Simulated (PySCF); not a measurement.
All values below come from PBE-D3(BJ)/def2-TZVP // PBE0-D4/def2-SVP run with PySCF 2.14.0. Gas-phase values, no solvent. One relaxed conformer stands for a flexible species; it need not be the lowest. Excitations are Tamm–Dancoff values on a coarser integration grid. The basis has no diffuse functions, so Rydberg states are missing or too high.

Reference species (SMILES): `O=c1cccc[nH]1` (neutral, multiplicity 1).

```json
{
  "brightest of the four lowest singlets (TDA)": "4.33 eV",
  "S1–T1 gap (TDA)": "0.79 eV",
  "HOMO–LUMO gap": "3.31 eV"
}
```

Changed species: `Oc1ccccn1` (H–O–C–N torsion 0°).

**Question.** Give the shifts of the brightest of the four lowest singlets (TDA), S1–T1 gap (TDA) and HOMO–LUMO gap.

**Answer.** the brightest of the four lowest singlets (TDA) rises by 1.80 eV, to 6.13 eV; the S1–T1 gap (TDA) rises by 0.26 eV, to 1.05 eV; the HOMO–LUMO gap rises by 0.84 eV, to 4.15 eV.
